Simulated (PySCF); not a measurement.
Gas-phase reaction: SiHF + F → SiHF₂

Computed with PySCF and rigid-rotor harmonic-oscillator thermochemistry at 1 bar. † marks an energy on the PBE0/def2-TZVP geometry and frequencies. CCSD(T) freezes the core. Open shells (unrestricted): F (multiplicity 2), SiHF₂ (multiplicity 2); the rest are closed-shell singlets. Spin-orbit splitting is ignored; it lowers the true energy and changes the entropy of F. B3LYP is the form with VWN-RPA correlation. SiHF, SiHF₂: computed as isolated molecules; such fragments, hydroxides, amides, oligomers or adducts are transient or little studied in the gas. CCSD(T) isn't extrapolated to the basis-set limit.

PBE/def2-TZVP† gives ΔH°(298 K) = -525 kJ.

**Question.** What do CCSD(T)/def2-TZVPP†, ωB97M-V/def2-TZVP†, B3LYP/def2-TZVP† give?

**Answer.** CCSD(T)/def2-TZVPP†: -496 kJ; ωB97M-V/def2-TZVP†: -495 kJ; B3LYP/def2-TZVP†: -501 kJ. For scale, ΔH°(298 K) is -525 kJ at this level, -495 kJ at ωB97M-V/def2-TZVP†, and runs from -600 to -394 kJ over the 20 levels computed.
